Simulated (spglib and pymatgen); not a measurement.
# Sm2TiO5: a form to analyse

Space group Pnma (No. 62); a = 10.599 Å, b = 3.783 Å, c = 11.401 Å, α = 90.00°, β = 90.00°, γ = 90.00°

```json
[
 {"atom": "Sm", "site": "4c", "symmetry": ".m.", "x": "0.1092", "y": "0.2500", "z": "0.7217"},
 {"atom": "Sm", "site": "4c", "symmetry": ".m.", "x": "0.1371", "y": "0.2500", "z": "0.0566"},
 {"atom": "Ti", "site": "4c", "symmetry": ".m.", "x": "0.1795", "y": "0.2500", "z": "0.3782"},
 {"atom": "O", "site": "4c", "symmetry": ".m.", "x": "0.0076", "y": "0.7500", "z": "0.1042"},
 {"atom": "O", "site": "4c", "symmetry": ".m.", "x": "0.0159", "y": "0.2500", "z": "0.3428"},
 {"atom": "O", "site": "4c", "symmetry": ".m.", "x": "0.2234", "y": "0.2500", "z": "0.5393"},
 {"atom": "O", "site": "4c", "symmetry": ".m.", "x": "0.2356", "y": "0.7500", "z": "0.3811"},
 {"atom": "O", "site": "4c", "symmetry": ".m.", "x": "0.2629", "y": "0.2500", "z": "0.2301"}
]
```

Primitive lattice vectors (Å):
```
10.5986   0.0000   0.0000
 0.0000   3.7828   0.0000
 0.0000   0.0000  11.4011
```

Q: Compute the reciprocal basis b1, b2, b3 (a_i·b_j = 2π δ_ij).

A: rows in 1/Å:
```
0.5928  0.0000  0.0000
0.0000  1.6610  0.0000
0.0000  0.0000  0.5511
```

Zone volume 0.5427 Å⁻³.

Q: How many irreducible k-points remain of a Γ-centred 3×9×3 mesh, with time reversal?

A: 20 of 81.

The structure is the DFT-relaxed one (GGA, GGA+U or r2SCAN) of Materials Project entry mp-770806. Analysis: spglib and pymatgen, 0.01 Å.
